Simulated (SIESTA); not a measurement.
## A self-consistent single point of MgTl (Pm-3m, 2 atoms in the cell) with SIESTA

Method of the run: GGA PBEsol, numerical atomic orbitals DZP, PseudoDojo PBEsol standard norm-conserving potentials (rewritten from UPF to PSML) run with SIESTA.

Input as run:

```
# files in the folder: Mg.psml Tl.psml (PseudoDojo PBEsol standard)
SystemName  MgTl
SystemLabel mgtl

NumberOfAtoms                2
NumberOfSpecies              2
%block ChemicalSpeciesLabel
  1 12 Mg
  2 81 Tl
%endblock ChemicalSpeciesLabel
LatticeConstant              1.0 Bohr
%block LatticeVectors
     6.874445696    0.000000000    0.000000000
     0.000000000    6.874445696    0.000000000
     0.000000000    0.000000000    6.874445696
%endblock LatticeVectors
AtomicCoordinatesFormat      Ang
%block AtomicCoordinatesAndAtomicSpecies
     0.000000000    0.000000000    0.000000000  1
     1.818900000    1.818900000    1.818900000  2
%endblock AtomicCoordinatesAndAtomicSpecies

XC.functional                GGA
XC.authors                   PBEsol
PAO.BasisSize                DZP
PAO.EnergyShift              0.01 Ry
MeshCutoff                   300 Ry
%block kgrid.MonkhorstPack
    7   0   0  0.0
    0   7   0  0.0
    0   0   7  0.0
%endblock kgrid.MonkhorstPack
OccupationFunction           MP
OccupationMPOrder            0
ElectronicTemperature        0.272 eV

MaxSCFIterations             150
SCF.Mixer.Method             Broyden
SCF.Mixer.Weight             0.2
SCF.Mixer.History            6
SCF.DM.Tolerance             1.0E-05
Diag.ParallelOverK           true
WriteForces                  true
Charge.Mulliken              end
```

Log, with long lists cut:

```
reinit: Reading from file input.fdf

reinit: System Name: MgTl
reinit: System Label: mgtl

coor:   Atomic-coordinates input format  =     Cartesian coordinates
coor:                                          (in Angstroms)

siesta: Atomic coordinates (Bohr) and species
siesta:      0.00000   0.00000   0.00000  1        1
siesta:      3.43722   3.43722   3.43722  2        2

siesta: System type = bulk

initatomlists: Number of atoms, orbitals, and projectors:      2    27    26

siesta: ******************** Simulation parameters ****************************
redata: Spin configuration                          = none
redata: Time-Reversal Symmetry                      = T
redata: Number of Atomic Species                    =        2
redata: Mesh Cutoff                                 =   300.0000 Ry
redata: Net charge of the system                    =     0.0000 |e|
redata: Min. number of SCF Iter                     =        0
redata: Max. number of SCF Iter                     =      150
redata: SCF convergence failure will abort job
redata: SCF mix quantity                            = Hamiltonian
redata: Mix DM or H after convergence               =   F
redata: Recompute H after scf cycle                 =   F
redata: Mix DM in first SCF step                    =   T
redata: No kicks to SCF
redata: DM Mixing Weight for Kicks                  =     0.5000
redata: Require Harris convergence for SCF          =   F
redata: Harris energy tolerance for SCF             =     0.000100 eV
redata: Require DM convergence for SCF              =   T
redata: DM tolerance for SCF                        =     0.000010
redata: Require EDM convergence for SCF             =   F
redata: EDM tolerance for SCF                       =     0.001000 eV
redata: Require H convergence for SCF               =   T
redata: Hamiltonian tolerance for SCF               =     0.001000 eV
redata: Require (free) Energy convergence for SCF   =   F
redata: (free) Energy tolerance for SCF             =     0.000100 eV
redata: Using DFT-D3 dispersion                     =   F
redata: Using Saved Data (generic)                  =   F
redata: Method of Calculation                       = Diagonalization
redata: Electronic Temperature                      =  3156.4289 K
redata: Number of TDED substeps                     =        3
redata: Dynamics option                             = Single-point calculation
redata: Save all siesta data in one NC              =   F
redata: ***********************************************************************

%block SCF.Mixers
  Broyden
%endblock SCF.Mixers

%block SCF.Mixer.Broyden
  # Mixing method
  method broyden

  # Mixing options
  weight 0.2000
  weight.linear 0.2000
  weight.prime 0.2000
  history 6
%endblock SCF.Mixer.Broyden

DM_history_depth set to one: no extrapolation allowed by default for geometry relaxation
Size of DM history Fstack: 1
Total number of electrons:    23.000000
Total ionic charge:    23.000000

* ProcessorY, Blocksize:    1  28

* Orbital distribution balance (max,min):    27    27

 Kpoints in:          196 . Kpoints trimmed:          172

siesta: k-grid: Number of k-points = 172
siesta: k-points from Monkhorst-Pack grid
siesta: k-cutoff (effective) =    12.732 Ang
siesta: k-point supercell and displacements
siesta: k-grid:     7     0     0      0.000
siesta: k-grid:     0     7     0      0.000
siesta: k-grid:     0     0     7      0.000

diag: Algorithm                                     = D&C
diag: Parallel over k                               =   F
diag: Use parallel 2D distribution                  =   F
diag: Parallel block-size                           = 28
diag: Parallel distribution                         =     1 x     1
diag: Used triangular part                          = Lower
diag: Absolute tolerance                            =  0.100E-15
diag: Orthogonalization factor                      =  0.100E-05
diag: Memory factor                                 =  1.0000

superc: Internal auxiliary supercell:     5 x     5 x     5  =     125
superc: Number of atoms, orbitals, and projectors:    250   3375   3250

                        Single-point calculation

superc: Internal auxiliary supercell:     5 x     5 x     5  =     125
superc: Number of atoms, orbitals, and projectors:    250   3375   3250

outcell: Unit cell vectors (Ang):
        3.637800    0.000000    0.000000
        0.000000    3.637800    0.000000
        0.000000    0.000000    3.637800

outcell: Cell vector modules (Ang)   :    3.637800    3.637800    3.637800
outcell: Cell angles (23,13,12) (deg):     90.0000     90.0000     90.0000
outcell: Cell volume (Ang**3)        :     48.1411
new_DM -- step:     1
Initializing Density Matrix...

Attempting to read DM from file... Failed...
DM filled with atomic data:

InitMesh: MESH = 40 x 40 x 40 = 64000
InitMesh: Mesh cutoff (required, used) =   300.000   334.152 Ry

stepf: Methfessel-Paxton step function
       Using Hermite-Gauss polynomials of order  0

        iscf     Eharris(eV)        E_KS(eV)     FreeEng(eV)     dDmax    Ef(eV) dHmax(eV)
   scf:    1    -3259.976185    -3263.278184    -3263.299512  1.431720 -2.864250  4.242961
   scf:    2    -3263.595541    -3263.442883    -3263.466421  0.069110 -2.915851  3.325233
   scf:    3    -3263.662237    -3263.578612    -3263.609739  0.155019 -3.028310  0.703559
   scf:    4    -3263.580689    -3263.579913    -3263.612890  0.006749 -3.027428  0.192105
   scf:    5    -3263.581019    -3263.580686    -3263.614030  0.010068 -3.020498  0.007005
   scf:    6    -3263.580802    -3263.580746    -3263.614040  0.001220 -3.021833  0.007583
   scf:    7    -3263.580861    -3263.580804    -3263.614043  0.000485 -3.023727  0.005599
   scf:    8    -3263.580853    -3263.580829    -3263.614044  0.000217 -3.024715  0.000459
   scf:    9    -3263.580839    -3263.580834    -3263.614044  0.000024 -3.024919  0.000168
   scf:   10    -3263.580836    -3263.580835    -3263.614044  0.000011 -3.024974  0.000141
   scf:   11    -3263.580835    -3263.580835    -3263.614044  0.000003 -3.024992  0.000124

SCF Convergence by DM+H criterion
max |DM_out - DM_in|         :     0.0000030204
max |H_out - H_in|      (eV) :     0.0001239174
SCF cycle converged after 11 iterations

Using DM_out to compute the final energy and forces

siesta: E_KS(eV) =            -3263.5808

siesta: E_KS - E_eggbox =     -3263.5808

siesta: Atomic forces (eV/Ang):
     1    0.000000    0.000000    0.000000
     2   -0.000000   -0.000000   -0.000000
   Tot   -0.000000   -0.000000   -0.000000
   Max    0.000000
   Res    0.000000    sqrt( Sum f_i^2 / 3N )
   Max    0.000000    constrained

Stress tensor Voigt[x,y,z,yz,xz,xy] (kbar):      -20.85      -20.85      -20.85       -0.00       -0.00       -0.00
(Free)E + p*V (eV/cell)    -3262.9876
Target enthalpy (eV/cell)    -3263.6140

siesta: Program's energy decomposition (eV):
siesta: Ebs     =      -623.992674
siesta: Eions   =      3797.703104
siesta: Ena     =       245.869825
siesta: Ekin    =      1761.115501
siesta: Enl     =      -768.304520
siesta: Eso     =         0.000000
siesta: Edftu   =         0.000000
siesta: DEna    =        23.462507
siesta: DUscf   =         0.814453
siesta: DUext   =         0.000000
siesta: Ex      =      -679.755359
siesta: Ec      =       -49.080138
siesta: Exc     =      -728.835498
siesta: Eharris =     -3263.580835
siesta: Etot    =     -3263.580835
siesta: FreeEng =     -3263.614044

siesta: Stress tensor (static) (eV/Ang**3):
siesta:    -0.013014   -0.000000   -0.000000
siesta:    -0.000000   -0.013014   -0.000000
siesta:    -0.000000   -0.000000   -0.013014

siesta: Cell volume =         48.141149 Ang**3

siesta: Pressure (static):
siesta:                Solid            Molecule  Units
siesta:           0.00014174          0.00014174  Ry/Bohr**3
siesta:           0.01301353          0.01301353  eV/Ang**3
siesta:          20.84997516         20.84997536  kBar

mulliken: Atomic and Orbital Populations:

Species: Mg
Atom  Qatom  Qorb
               2s      3s      3s      2py     2pz     2px     3py     3pz
               3px
   1  9.309   1.969   0.229   0.106   2.019   2.019   2.019   0.316   0.316
              0.316

Species: Tl
Atom  Qatom  Qorb
               6s      6s      6py     6pz     6px     6py     6pz     6px
               5dxy    5dyz    5dz2    5dxz    5dx2-y2 6dxy    6dyz    6dz2
               6dxz    6dx2-y2
   2 13.691   1.156   0.203   0.699   0.699   0.699  -0.063  -0.063  -0.063
              1.980   1.980   1.977   1.980   1.977   0.075   0.075   0.152

              0.075   0.152

mulliken: Qtot =       23.000

Mulliken Atomic Populations:
Atom #   charge [q] valence [e]  Species
     1     0.691328    9.308672  Mg
     2    -0.691328   13.691328  Tl
 Total     0.000000
```

The run converged in 11 iterations.

The starting cell comes from a database of computed structures (which also holds hypothetical and non-ambient phases and stackings), without a prior relaxation at this level. Values carry the incompleteness of an atom-centred basis.
